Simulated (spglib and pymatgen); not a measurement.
The cell below is in an arbitrary setting: basis, origin, orientation and order of atoms are not standard.

```yaml
crystal:
  lattice:
    - [-5.50883, 0.23613, 4.64939]
    - [1.43414, -3.96448, -9.28793]
    - [-3.19967, -6.10865, 2.11337]
  atoms:
    - { symbol: Be, position: [0.11099, 0.74623, 0.14368] }
    - { symbol: Be, position: [0.63355, 0.62117, 0.26874] }
    - { symbol: Be, position: [0.40623, 0.89385, 0.49606] }
    - { symbol: Be, position: [0.11099, 0.97355, 0.14368] }
    - { symbol: Be, position: [0.53129, 0.74623, 0.49606] }
    - { symbol: Be, position: [0.53129, 0.24623, 0.72338] }
    - { symbol: Be, position: [0.63355, 0.12117, 0.84844] }
    - { symbol: Be, position: [0.98593, 0.97355, 0.49606] }
    - { symbol: Be, position: [0.75861, 0.18370, 0.49606] }
    - { symbol: Be, position: [0.98593, 0.62117, 0.49606] }
    - { symbol: Be, position: [0.11099, 0.24623, 0.49606] }
    - { symbol: Be, position: [0.11099, 0.47355, 0.49606] }
    - { symbol: Be, position: [0.53129, 0.39385, 0.49606] }
    - { symbol: Be, position: [0.33831, 0.47355, 0.14368] }
    - { symbol: Be, position: [0.33831, 0.97355, 0.26874] }
    - { symbol: Be, position: [0.53129, 0.89385, 0.72338] }
    - { symbol: Be, position: [0.75861, 0.68370, 0.49606] }
    - { symbol: Be, position: [0.88367, 0.24623, 0.14368] }
    - { symbol: Be, position: [0.40623, 0.39385, 0.84844] }
    - { symbol: Be, position: [0.40623, 0.62117, 0.84844] }
    - { symbol: Be, position: [0.40623, 0.12117, 0.49606] }
    - { symbol: Be, position: [0.88367, 0.74623, 0.72338] }
    - { symbol: Be, position: [0.17891, 0.39385, 0.72338] }
    - { symbol: Be, position: [0.98593, 0.47355, 0.26874] }
    - { symbol: Be, position: [0.17891, 0.89385, 0.84844] }
    - { symbol: Be, position: [0.98593, 0.12117, 0.26874] }
    - { symbol: Dy, position: [0.75861, 0.43370, 0.99606] }
    - { symbol: Dy, position: [0.75861, 0.93370, 0.99606] }
```

Problem. Find the space group, the conventional cell and the occupied Wyckoff positions.

Solution. Cubic, point group m-3m, Pearson symbol cF112; the primitive cell holds 28 atoms. Sites, in one of the equivalent choices of origin:

Space group Fm-3c (No. 226); a = b = c = 10.200 Å, α = β = γ = 90.00°

```json
[
 {"atom": "Dy", "site": "8a", "symmetry": "432", "x": "0.2500", "y": "0.2500", "z": "0.2500"},
 {"atom": "Be", "site": "8b", "symmetry": "m-3.", "x": "0.0000", "y": "0.0000", "z": "0.0000"},
 {"atom": "Be", "site": "96i", "symmetry": "m..", "x": "0.0000", "y": "0.1137", "z": "0.1762"}
]
```

Structure: Materials Project mp-31189, relaxed with DFT. By spglib and pymatgen, symprec 0.01 Å.
